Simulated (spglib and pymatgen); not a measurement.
## GeBr$_{4}$: one structure

This cell was written in a non-standard basis with a shifted origin.

```cif
data_Br16Ge4
_chemical_formula_sum 'Br16 Ge4'
_space_group_name_H-M_alt 'P 1'
_space_group_IT_number 1
_cell_length_a 6.88394
_cell_length_b 14.83289
_cell_length_c 12.66059
_cell_angle_alpha 102.617
_cell_angle_beta 57.062
_cell_angle_gamma 62.348
loop_
_space_group_symop_operation_xyz
  'x, y, z'
loop_
_atom_site_label
_atom_site_type_symbol
_atom_site_fract_x
_atom_site_fract_y
_atom_site_fract_z
_atom_site_occupancy
Br1 Br 0.67813 0.67174 0.66489 1
Br2 Br 0.88470 0.90725 0.17511 1
Br3 Br 0.74596 0.79842 0.95078 1
Br4 Br 0.65420 0.40154 0.61282 1
Br5 Br 0.91936 0.79842 0.45078 1
Br6 Br 0.51546 0.29271 0.38849 1
Br7 Br 0.23828 0.02233 0.90310 1
Br8 Br 0.11430 0.90725 0.67511 1
Br9 Br 0.07458 0.02233 0.40310 1
Br10 Br 0.32558 0.17763 0.16050 1
Br11 Br 0.28586 0.29271 0.88849 1
Br12 Br 0.48080 0.40154 0.11282 1
Br13 Br 0.72203 0.52822 0.89871 1
Br14 Br 0.81233 0.67174 0.16489 1
Br15 Br 0.16188 0.17763 0.66050 1
Br16 Br 0.58783 0.52822 0.39871 1
Ge1 Ge 0.48777 0.84962 0.67301 1
Ge2 Ge 0.91239 0.35034 0.89059 1
Ge3 Ge 0.63069 0.84962 0.17301 1
Ge4 Ge 0.76947 0.35034 0.39059 1
```

Question: What is the symmetry of this crystal? Give space group, standard cell and sites.

Answer: Monoclinic, point group 2/m, Pearson symbol mP20; the primitive cell holds 20 atoms. Sites, in one of the equivalent choices of origin:

Space group P2₁/c (No. 14); a = 10.4263 Å, b = 6.8839 Å, c = 10.6255 Å, α = γ = 90.00°, β = 102.77°

```tsv
atom	site	symmetry	x	y	z
Ge	4e	1	0.2504	0.0715	0.1416
Br	4e	1	0.4282	0.0671	0.3113
Br	4e	1	0.6984	0.0867	0.0295
Br	4e	1	0.1927	0.3852	0.0860
Br	4e	1	0.0776	0.9182	0.1989
```

Structure: Materials Project mp-567604, relaxed with DFT. (spglib and pymatgen; tolerance 0.01 Å.)
